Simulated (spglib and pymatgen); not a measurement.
A powder of CaWF6 is trigonal.

Simulated powder pattern, Cu Kα, λ = 1.54184 Å (kinematic, ideal powder, no thermal factors, no anomalous dispersion; the 18 strongest lines at most, above 1 %, up to 2θ = 90°):

| 2θ (°) | I/Imax (%) |
|---|---|
| 17.78 | 17 |
| 19.09 | 47 |
| 21.71 | 100 |
| 30.08 | 27 |
| 31.69 | 19 |
| 35.16 | 8.0 |
| 36.57 | 20 |
| 37.26 | 6.8 |
| 38.75 | 8.6 |
| 44.26 | 20 |
| 48.72 | 26 |
| 49.71 | 6.4 |
| 50.89 | 17 |
| 55.45 | 12 |
| 56.45 | 8.2 |
| 58.72 | 6.1 |
| 62.52 | 6.8 |
| 70.58 | 8.3 |

Problem. What lattice and cell parameters give these lines?

Solution. Centring R, a = 5.6463 Å, b = 5.6463 Å, c = 14.9629 Å, α = 90.00°, β = 90.00°, γ = 120.00°. Lines: 17.78° (0003), 19.09° (1 0 -1 1), 21.71° (0 1 -1 2), 30.08° (1 0 -1 4), 31.69° (1 1 -2 0), 35.16° (0 1 -1 5), 36.57° (1 1 -2 3)+(2 -1 -1 3), 37.26° (0 2 -2 1), 38.75° (2 0 -2 2), 44.26° (0 2 -2 4), 48.72° (1 1 -2 6)+(2 -1 -1 6), 49.71° (2 1 -3 1)+(3 -1 -2 1), 50.89° (1 2 -3 2)+(3 -2 -1 2), 55.45° (2 1 -3 4)+(3 -1 -2 4), 56.45° (3 0 -3 0), 58.72° (1 2 -3 5)+(3 -2 -1 5), 62.52° (2 0 -2 8), 70.58° (3 1 -4 2)+(4 -1 -3 2). The structure behind the pattern has space group R-3, hexagonal axes (No. 148); the lines alone need not fix it.

Structure: Materials Project mp-1395540, relaxed with DFT. Analysis: spglib and pymatgen, 0.01 Å.
